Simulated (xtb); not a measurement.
trifluoroiodomethane (CF3I), singlet, at a GFN2-xTB geometry. Base run: GFN0-xTB in xtb 6.7.1.

The xtb input:
```
$ xtb mol.xyz --gfn 0 --json

# file mol.xyz
5

F     -1.66535810     1.18875203    -0.23640787
C     -1.18219702    -0.02355094    -0.03090795
F     -1.66741670    -0.47662579     1.11129972
F     -1.60546198    -0.81050249    -1.00399960
I      0.97240214     0.01937154     0.02542297
```

The base run was repeated with changes; each row names its change, and settings that it needs were set with it.

| change | ΔE vs base (kcal/mol) | HOMO-LUMO gap (eV) |
|---|---|---|
| base | 0.000 | 4.66 |
| file = coord | 0.000 | 4.66 |
| etemp = 10000 | … | 4.66 |

### Question
Fill in the missing entries.

### Answer

- etemp = 10000, ΔE vs base (kcal/mol): -12.95
